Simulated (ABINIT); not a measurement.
ABINIT 10.0.3, DFT, PBE, plane waves, JTH v2.0 PBE PAW: SrCl2, atoms displaced (from the phase in space group 225, mp-23209), 3 atoms. Basis and mesh were picked for this test and aren't claimed converged.

```json
{
  "cell": "4.95, 4.95, 4.95 Å; 60, 60, 60°",
  "distance_to_the_nearest_atom": "2.93 to 2.98 Å",
  "task": "scf",
  "ecut": "20 Ha",
  "pawecutdg": "40 Ha",
  "nband": "16",
  "k mesh (ngkpt)": "4×4×4",
  "shiftk": "0×0×0",
  "nstep": "100",
  "tolvrs": "1e-09",
  "occopt": "1",
  "prtwf": "0",
  "prtden": "0",
  "paral_kgb": "1",
  "ranks over k-points and spins (np_spkpt)": "2",
  "ranks over bands (npband)": "1",
  "ranks over FFT planes (npfft)": "1",
  "bands a rank in one block (bandpp)": "16",
  "wfoptalg": "114",
  "nline": "4 (default)",
  "kptopt": "1 (default)",
  "k-points after symmetry": "36",
  "bands": "16",
  "symmetry_operations": "1"
}
```

Settings of this run: diemac = 12, npulayit = 7, iscf = 17, iprcel = 0, diemix = 0.2, dielng = 1.07748; 2 ranks.

```
iteration  deltaE (Ha)     residm      nres2
---------  -----------  ---------  ---------
1           -6.159E+01  8.317E-04  3.705E+00
2            1.110E-02  8.380E-05  2.079E+00
3            1.244E-02  2.151E-04  4.635E-01
4            7.772E-04  2.117E-05  3.966E-02
5           -1.036E-04  2.726E-05  9.773E-03
6           -1.408E-04  4.985E-06  5.617E-04
7           -1.314E-05  6.161E-06  2.908E-04
8           -1.543E-05  2.926E-06  3.573E-05
9           -1.773E-06  2.633E-06  1.391E-05
10          -9.080E-07  8.684E-07  5.479E-06
11          -4.107E-07  1.860E-06  2.986E-06
12          -2.374E-07  9.075E-07  1.913E-06
13          -1.493E-07  9.715E-07  1.204E-06
14          -9.558E-08  4.328E-07  7.707E-07
15          -6.113E-08  1.091E-06  4.932E-07
16          -3.913E-08  2.463E-07  3.158E-07
17          -2.512E-08  1.065E-06  2.024E-07
18          -1.607E-08  1.905E-07  1.297E-07
19          -1.035E-08  6.303E-07  8.322E-08
20          -6.999E-09  1.835E-07  5.299E-08
21          -4.288E-09  4.035E-07  3.391E-08
22          -2.729E-09  1.554E-07  2.171E-08
23          -1.738E-09  7.723E-07  1.390E-08
24          -1.107E-09  1.359E-07  8.898E-09
25          -7.079E-10  3.511E-07  5.687E-09
26          -4.541E-10  8.912E-08  3.641E-09
27          -2.913E-10  3.230E-07  2.330E-09
28          -1.855E-10  6.464E-08  1.492E-09
29          -1.195E-10  2.129E-07  9.552E-10
```

It converged after 29 SCF iterations.

**Question.** The cycle is slow. Which setting should be changed?

**Answer.** This is not unique; one that fits is diemix = 0.7 (default) (10 SCF iterations) or diemix = 1 (10 SCF iterations), all else kept. The first change moves the result by: energy under 0.001 meV/atom, forces (largest component) 0.0018 meV/Å, pressure under 0.001 GPa. Counts are of single runs.
